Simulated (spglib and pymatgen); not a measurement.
La₂Ti₂O₇ in Cmc2₁

Space group Cmc2₁ (No. 36); a = 3.914 Å, b = 25.597 Å, c = 5.570 Å, α = β = γ = 90.00°

```
atom  site  symmetry       x       y       z
----  ----  --------  ------  ------  ------
La      4a       m..  0.0000  0.2976  0.1622
La      4a       m..  0.0000  0.5528  0.2445
Ti      4a       m..  0.0000  0.1627  0.2035
Ti      4a       m..  0.0000  0.0603  0.7410
O       4a       m..  0.0000  0.2196  0.4185
O       4a       m..  0.0000  0.1169  0.5506
O       4a       m..  0.0000  0.6534  0.2432
O       4a       m..  0.0000  0.4506  0.2686
O       4a       m..  0.0000  0.0110  0.4762
O       4a       m..  0.0000  0.0921  0.0596
O       4a       m..  0.0000  0.2024  0.9364
```

### Question
Expand the sites to the full conventional cell.

### Answer
44 atoms, in fractional coordinates:

```
atom       x       y       z
----  ------  ------  ------
La    0.0000  0.2976  0.1622
La    0.0000  0.7024  0.6622
La    0.5000  0.2024  0.6622
La    0.5000  0.7976  0.1622
La    0.0000  0.4472  0.7445
La    0.0000  0.5528  0.2445
La    0.5000  0.0528  0.2445
La    0.5000  0.9472  0.7445
Ti    0.0000  0.1627  0.2035
Ti    0.0000  0.8373  0.7035
Ti    0.5000  0.3373  0.7035
Ti    0.5000  0.6627  0.2035
Ti    0.0000  0.0603  0.7410
Ti    0.0000  0.9397  0.2410
Ti    0.5000  0.4397  0.2410
Ti    0.5000  0.5603  0.7410
O     0.0000  0.2196  0.4185
O     0.0000  0.7804  0.9185
O     0.5000  0.2804  0.9185
O     0.5000  0.7196  0.4185
O     0.0000  0.1169  0.5506
O     0.0000  0.8831  0.0506
O     0.5000  0.3831  0.0506
O     0.5000  0.6169  0.5506
O     0.0000  0.3466  0.7432
O     0.0000  0.6534  0.2432
O     0.5000  0.1534  0.2432
O     0.5000  0.8466  0.7432
O     0.0000  0.4506  0.2686
O     0.0000  0.5494  0.7686
O     0.5000  0.0494  0.7686
O     0.5000  0.9506  0.2686
O     0.0000  0.0110  0.4762
O     0.0000  0.9890  0.9762
O     0.5000  0.4890  0.9762
O     0.5000  0.5110  0.4762
O     0.0000  0.0921  0.0596
O     0.0000  0.9079  0.5596
O     0.5000  0.4079  0.5596
O     0.5000  0.5921  0.0596
O     0.0000  0.2024  0.9364
O     0.0000  0.7976  0.4364
O     0.5000  0.2976  0.4364
O     0.5000  0.7024  0.9364
```

The structure is the DFT-relaxed one (GGA, GGA+U or r2SCAN) of Materials Project entry mp-8154. Worked out with spglib and pymatgen to 0.01 Å.
